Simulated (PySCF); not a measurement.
Gas-phase reaction: 5 GeHF3 → 4 GeF3 + 3 HF + GeH2

Method: PySCF energies (xtb for GFN2) plus ideal-gas RRHO corrections (1 bar). † marks an energy on the PBE0/def2-TZVP geometry and frequencies; other levels use their own. 6-31G* has spherical d functions here. Open shells (unrestricted): GeF3 (multiplicity 2); the rest are closed-shell singlets. GFN2 has no spin-polarisation term. Ge: all electrons, no relativistic terms. GeHF3, GeF3, GeH2: computed as isolated molecules; such fragments, hydroxides, amides, oligomers or adducts are transient or little studied in the gas.

PBE/def2-SVP gives ΔH°(298 K) = 916 kJ.

What do GFN2-xTB, HF/6-31G*, M06-2X/def2-TZVP† give?

GFN2-xTB: 722 kJ; HF/6-31G*: 916 kJ; M06-2X/def2-TZVP†: 965 kJ. For scale, ΔH°(298 K) is 916 kJ at this level, 924 kJ at ωB97M-V/def2-TZVP†, and runs from 722 to 1006 kJ over the 20 levels computed († marks an energy on the PBE0/def2-TZVP geometry).
